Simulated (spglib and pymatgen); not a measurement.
**NdGa4Ni in Cmcm**

Space group Cmcm (No. 63); a = 4.134 Å, b = 15.584 Å, c = 6.535 Å, α = β = γ = 90.00°

```tsv
atom	site	symmetry	x	y	z
Nd	4c	m2m	0.0000	0.3853	0.2500
Ga	4a	2/m..	0.0000	0.0000	0.0000
Ga	4c	m2m	0.0000	0.5750	0.2500
Ga	8f	m..	0.0000	0.1900	0.0532
Ni	4c	m2m	0.0000	0.7233	0.2500
```

Q: Do the factor-group analysis of the Γ-point phonons.

A: Point group mmm, 12 atoms in the primitive cell, 36 modes. Γ = 5Ag + 4B1g + B2g + 5B3g + 2Au + 7B1u + 7B2u + 5B3u. Acoustic: B1u + B2u + B3u. IR active: 6B1u + 6B2u + 4B3u. Raman active: 5Ag + 4B1g + B2g + 5B3g. Silent: 2Au. (Labels as in phonopy's character tables, standard setting.)

The structure is the DFT-relaxed one (GGA, GGA+U or r2SCAN) of Materials Project entry mp-1102540. By spglib and pymatgen, symprec 0.01 Å.
